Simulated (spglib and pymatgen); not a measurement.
Total pair distribution g(r) of the ideal crystal, all pairs weighted alike, broadened by a Gaussian of σ = 0.08 Å:

```tsv
r (Å)	g(r)
1.5	0.00
1.6	0.02
1.7	0.29
1.8	1.24
1.9	2.63
2.0	3.01
2.1	1.23
2.2	0.37
2.3	0.28
2.4	0.23
2.5	0.37
2.6	0.56
2.7	1.27
2.8	2.17
2.9	2.13
3.0	1.36
3.1	0.71
3.2	0.45
3.3	0.53
3.4	1.03
3.5	1.23
3.6	1.04
3.7	1.01
3.8	0.87
3.9	0.86
4.0	0.66
4.1	0.65
4.2	0.66
4.3	0.71
4.4	0.86
4.5	1.08
4.6	1.24
4.7	1.31
4.8	1.25
4.9	1.62
5.0	1.61
5.1	1.04
5.2	0.62
5.3	0.75
5.4	1.02
5.5	1.18
5.6	1.08
5.7	1.31
5.8	1.22
5.9	0.80
6.0	0.70
```

Question: Which structure gives this pair distribution?
A. TiV4Si3, I4/mcm (No. 140), a = b = 9.5400 Å, c = 4.7162 Å, α = β = γ = 90.00°
B. Ti(SeO3)2, P2₁/c (No. 14), a = 4.7643 Å, b = 8.3411 Å, c = 6.7997 Å, α = γ = 90.00°, β = 110.73°
C. TiVO4, P2₁/c (No. 14), a = 7.4469 Å, b = 4.7106 Å, c = 9.7620 Å, α = γ = 90.00°, β = 128.98°
D. VBiO4, Pbcn (No. 60), a = 5.1089 Å, b = 12.0557 Å, c = 5.3716 Å, α = β = γ = 90.00°

Answer: C, TiVO4, P2₁/c (No. 14), a = 7.4469 Å, b = 4.7106 Å, c = 9.7620 Å, α = γ = 90.00°, β = 128.98°

Other candidates: TiV4Si3, DFT-relaxed, Materials Project mp-1189475; Ti(SeO3)2, DFT-relaxed, Materials Project mp-29260; VBiO4, DFT-relaxed, Materials Project mp-540864.

Coordinates from mp-1191211 of the Materials Project (computed, not measured). Worked out with spglib and pymatgen to 0.01 Å.
